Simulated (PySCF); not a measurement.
Gas-phase reaction: P2 + 5 H2 + 2 Si ⇌ 2 H3SiPH2

Computed with PySCF and rigid-rotor harmonic-oscillator thermochemistry at 1 bar. † marks an energy on the PBE0/def2-TZVP geometry and frequencies; other levels use their own. 6-31G* has spherical d functions here. Open shells (unrestricted): Si (multiplicity 3); the rest are closed-shell singlets. Spin-orbit splitting is ignored; it lowers the true energy and changes the entropy of Si. B3LYP is the form with VWN-RPA correlation.

| level | ΔH°(298 K), kJ |
|---|---|
| B3LYP/6-31G* | -949 |
| B3LYP/def2-TZVP† | ___ |
| PBE/def2-TZVP† | ___ |
| r2SCAN/def2-TZVP† | -1039 |
| ωB97M-V/def2-TZVP† | ___ |
| ωB97X-V/def2-TZVP† | -1096 |

Q: Fill in the missing entries.

A: 
- B3LYP/def2-TZVP†, ΔH°(298 K), kJ: -975
- PBE/def2-TZVP†, ΔH°(298 K), kJ: -1013
- ωB97M-V/def2-TZVP†, ΔH°(298 K), kJ: -1036
